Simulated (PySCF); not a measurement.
Gas-phase reaction: 3 NH + HSiNH2 + 2 H = Si(NH2)4

Computed with PySCF and rigid-rotor harmonic-oscillator thermochemistry at 1 bar. † marks an energy on the PBE0/def2-TZVP geometry and frequencies. CCSD(T) freezes the core. Open shells (unrestricted): NH (multiplicity 3), H (multiplicity 2); the rest are closed-shell singlets. HSiNH2, Si(NH2)4: computed as isolated molecules; such fragments, hydroxides, amides, oligomers or adducts are transient or little studied in the gas. CCSD(T) isn't extrapolated to the basis-set limit. The harmonic model lacks anharmonicity and excited electronic states, which grow with temperature; levels with a mode under 35 cm⁻¹ are left out. Internal rotation in HSiNH2, Si(NH2)4 is treated as a harmonic vibration of one conformer, which makes the entropy rough.

```tsv
level	ΔE electronic, kJ	ΔH°(298 K), kJ	ΔS°(298 K), J/K	ΔG°(800 K), kJ
CCSD(T)/def2-SVP†	-1900	-1792	-682	-1240
PBE0/def2-SVP†	-2017	-1909	-682	-1358
LDA/def2-TZVP†	-2412	-2304	-682	-1753
ωB97M-V/def2-TZVP†	-2086	-1978	-682	-1427
ωB97X-V/def2-TZVP†	-2090	-1983	-682	-1431
```
ΔH° is lowest at LDA/def2-TZVP† and highest at CCSD(T)/def2-SVP†. No reference value is set beside these.
